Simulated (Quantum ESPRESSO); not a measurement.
**Worked example: self-consistent single point of TiAl (P4mm, 2 atoms in the cell) in Quantum ESPRESSO**

Method of the run: PBE, SSSP 1.1.2 efficiency (PBE) pseudopotentials (plane waves; Quantum ESPRESSO 7.5).

Input as run:

```fortran
&control
 calculation = 'scf',
 prefix = 'scf',
 outdir = './tmp',
 pseudo_dir = './',
 tprnfor = .true.,
 tstress = .true.,
/
&system
 ibrav = 6,
 celldm(1) = 5.3746645574,
 celldm(3) = 1.438162544170,
 nat = 2,
 ntyp = 2,
 ecutwfc = 50,
 ecutrho = 400,
 occupations = 'smearing',
 smearing = 'gaussian',
 degauss = 0.0073499,
/
&electrons
 conv_thr = 1.0d-9,
 mixing_beta = 0.3,
/
ATOMIC_SPECIES
Ti    47.8670  ti_pbe_v1.4.uspp.F.UPF
Al    26.9815  Al.pbe-n-kjpaw_psl.1.0.0.UPF
ATOMIC_POSITIONS crystal
Ti    0.0000000000    0.0000000000    0.0122240000
Al    0.5000000000    0.5000000000    0.5000000000
K_POINTS automatic
7 7 5  0 0 0
```

Log, with long lists cut:

```
     file Al.pbe-n-kjpaw_psl.1.0.0.UPF: wavefunction(s)  3S 3P renormalized
     G-vector sticks info
     --------------------
     sticks:   dense  smooth     PW     G-vecs:    dense   smooth      PW
     Sum         925     465    145                30117    10603    1843

     bravais-lattice index     =            6
     lattice parameter (alat)  =       5.3747  a.u.
     unit-cell volume          =     223.2863 (a.u.)^3
     number of atoms/cell      =            2
     number of atomic types    =            2
     number of electrons       =        15.00
     number of Kohn-Sham states=           12
     kinetic-energy cutoff     =      50.0000  Ry
     charge density cutoff     =     400.0000  Ry
     scf convergence threshold =      1.0E-09
     mixing beta               =       0.3000
     number of iterations used =            8  plain     mixing
     Exchange-correlation= SLA  PW   PBX  PBC
                           (   1   4   3   4   0   0   0)

     crystal axes: (cart. coord. in units of alat)
               a(1) = (   1.000000   0.000000   0.000000 )
               a(2) = (   0.000000   1.000000   0.000000 )
               a(3) = (   0.000000   0.000000   1.438163 )

     reciprocal axes: (cart. coord. in units 2 pi/alat)
               b(1) = (  1.000000  0.000000  0.000000 )
               b(2) = (  0.000000  1.000000  0.000000 )
               b(3) = (  0.000000  0.000000  0.695332 )

     ./ti_pbe_v1.4.uspp.F.UPF
     Pseudo is Ultrasoft + core correction, Zval = 12.0
     Using radial grid of  851 points,  6 beta functions with:
     Q(r) pseudized with  6 coefficients,  rinner =    1.000   1.000   1.000
                                                       1.000   1.000

     ./Al.pbe-n-kjpaw_psl.1.0.0.UPF
     Pseudo is Projector augmented-wave + core cor, Zval =  3.0
     Shape of augmentation charge: PSQ
     Using radial grid of 1135 points,  6 beta functions with:
     Q(r) pseudized with 0 coefficients

     atomic species   valence    mass     pseudopotential
     Ti               12.00    47.86700     Ti( 1.00)
     Al                3.00    26.98150     Al( 1.00)

      8 Sym. Ops. (no inversion) found

   Cartesian axes

     site n.     atom                  positions (alat units)
         1        Ti     tau(   1) = (   0.0000000   0.0000000   0.0175801  )
         2        Al     tau(   2) = (   0.5000000   0.5000000   0.7190813  )

     number of k points=    30  Gaussian smearing, width (Ry)=  0.0073
                       cart. coord. in units 2pi/alat
        k(    1) = (   0.0000000   0.0000000   0.0000000), wk =   0.0081633
        k(    2) = (   0.0000000   0.0000000   0.1390663), wk =   0.0163265
        k(    3) = (   0.0000000   0.0000000   0.2781327), wk =   0.0163265
   [... 27 lines left out ...]

     Dense  grid:    30117 G-vectors     FFT dimensions: (  36,  36,  50)

     Smooth grid:    10603 G-vectors     FFT dimensions: (  25,  25,  36)

     Initial potential from superposition of free atoms

     starting charge      13.9977, renormalised to      15.0000

     negative rho (up, down):  1.192E-03 0.000E+00

     Self-consistent Calculation

     iteration #  1     ecut=    50.00 Ry     beta= 0.30
     Davidson diagonalization with overlap
     ethr =  1.00E-02,  avg # of iterations =  3.7

     negative rho (up, down):  1.217E-03 0.000E+00

     total energy              =    -158.73038864 Ry
     estimated scf accuracy    <       0.52443303 Ry

     iteration #  2     ecut=    50.00 Ry     beta= 0.30
     Davidson diagonalization with overlap
     ethr =  3.50E-03,  avg # of iterations =  2.1

     negative rho (up, down):  1.108E-03 0.000E+00

     total energy              =    -158.80840547 Ry
     estimated scf accuracy    <       0.05316013 Ry

     iteration #  3     ecut=    50.00 Ry     beta= 0.30
     Davidson diagonalization with overlap
     ethr =  3.54E-04,  avg # of iterations =  2.7

     negative rho (up, down):  9.597E-04 0.000E+00

     total energy              =    -158.81002129 Ry
     estimated scf accuracy    <       0.01036655 Ry

   [... 8 blocks of this kind left out ...]

     iteration # 12     ecut=    50.00 Ry     beta= 0.30
     Davidson diagonalization with overlap
     ethr =  2.32E-10,  avg # of iterations =  1.3

     negative rho (up, down):  7.911E-04 0.000E+00

     total energy              =    -158.81228366 Ry
     estimated scf accuracy    <          6.1E-09 Ry

     iteration # 13     ecut=    50.00 Ry     beta= 0.30
     Davidson diagonalization with overlap
     ethr =  4.05E-11,  avg # of iterations =  2.7

     negative rho (up, down):  7.910E-04 0.000E+00

     End of self-consistent calculation

          k = 0.0000 0.0000 0.0000 (  1313 PWs)   bands (ev):

   -45.9660 -22.3505 -21.9401 -21.9401   1.7704   8.8741   9.8732  10.3616
    12.7999  12.7999  13.8990  16.7507

          k = 0.0000 0.0000 0.1391 (  1333 PWs)   bands (ev):

   -45.9658 -22.3559 -21.9399 -21.9399   2.1233   7.5944   9.9281  10.8889
    12.6715  12.6715  13.9036  17.8749

   [... 28 blocks of this kind left out ...]

     the Fermi energy is    10.6913 ev

!    total energy              =    -158.81228367 Ry
     estimated scf accuracy    <          1.6E-10 Ry
     smearing contrib. (-TS)   =      -0.00113141 Ry
     internal energy E=F+TS    =    -158.81115226 Ry

     The total energy is F=E-TS. E is the sum of the following terms:
     one-electron contribution =     -58.00293453 Ry
     hartree contribution      =      33.80689360 Ry
     xc contribution           =     -20.67869319 Ry
     ewald contribution        =     -79.24315043 Ry
     one-center paw contrib.   =     -34.69326771 Ry

     convergence has been achieved in  13 iterations

     negative rho (up, down):  7.910E-04 0.000E+00

     Forces acting on atoms (cartesian axes, Ry/au):

     atom    1 type  1   force =     0.00000000    0.00000000   -0.01100629
     atom    2 type  2   force =     0.00000000    0.00000000    0.01100629

     Total force =     0.015565     Total SCF correction =     0.000004

     negative rho (up, down):  7.910E-04 0.000E+00
          total   stress  (Ry/bohr**3)                   (kbar)     P=      -19.25
  -0.00012139   0.00000000   0.00000000          -17.86        0.00        0.00
   0.00000000  -0.00012139   0.00000000            0.00      -17.86        0.00
   0.00000000   0.00000000  -0.00014988            0.00        0.00      -22.05

   JOB DONE.
```

The run converged in 13 iterations.

The starting cell has typed, rounded lattice constants, without a prior relaxation at this level. Its lattice was rescaled by up to half a per cent. One atom was moved a little off its site on purpose. Spin polarisation is off.
